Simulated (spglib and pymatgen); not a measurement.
The cell below is in an arbitrary setting: basis, origin, orientation and order of atoms are not standard.

```cif
data_Gd4Ni4O12
_chemical_formula_sum 'Gd4 Ni4 O12'
_space_group_name_H-M_alt 'P 1'
_space_group_IT_number 1
_cell_length_a 7.58871
_cell_length_b 9.27607
_cell_length_c 5.49317
_cell_angle_alpha 126.312
_cell_angle_beta 43.626
_cell_angle_gamma 115.383
loop_
_space_group_symop_operation_xyz
  'x, y, z'
loop_
_atom_site_label
_atom_site_type_symbol
_atom_site_fract_x
_atom_site_fract_y
_atom_site_fract_z
_atom_site_occupancy
Gd1 Gd 0.50173 0.29284 0.01103 1
Gd2 Gd 0.03367 0.29284 0.97909 1
Gd3 Gd 0.53367 0.79284 0.34835 1
Gd4 Gd 0.00173 0.79284 0.38029 1
Ni1 Ni 0.01770 0.54284 0.67969 1
Ni2 Ni 0.51770 0.54284 0.67969 1
Ni3 Ni 0.51770 0.04284 0.17969 1
Ni4 Ni 0.01770 0.04284 0.17969 1
O1 O 0.31670 0.49726 0.13344 1
O2 O 0.81670 0.58842 0.62794 1
O3 O 0.42950 0.79284 0.03911 1
O4 O 0.71870 0.58842 0.22594 1
O5 O 0.92950 0.29284 0.49667 1
O6 O 0.31670 0.08842 0.72460 1
O7 O 0.71870 0.99726 0.63478 1
O8 O 0.81670 0.99726 0.03678 1
O9 O 0.10590 0.79284 0.86271 1
O10 O 0.21870 0.08842 0.32260 1
O11 O 0.21870 0.49726 0.73144 1
O12 O 0.60590 0.29284 0.32027 1
```

Reduce this cell to its standard setting and name the space group.

Orthorhombic, point group mmm, Pearson symbol oP20; the primitive cell holds 20 atoms. Sites, in one of the equivalent choices of origin:

Space group Pnma (No. 62); a = 5.493 Å, b = 7.475 Å, c = 5.236 Å, α = β = γ = 90.00°

```
atom  site  symmetry       x       y       z
----  ----  --------  ------  ------  ------
Gd      4c       .m.  0.0654  0.2500  0.9840
Ni      4b        -1  0.0000  0.0000  0.5000
O       4c       .m.  0.4788  0.2500  0.0882
O       8d         1  0.2017  0.5456  0.2010
```

The structure is the DFT-relaxed one (GGA, GGA+U or r2SCAN) of Materials Project entry mp-505604. (spglib and pymatgen; tolerance 0.01 Å.)
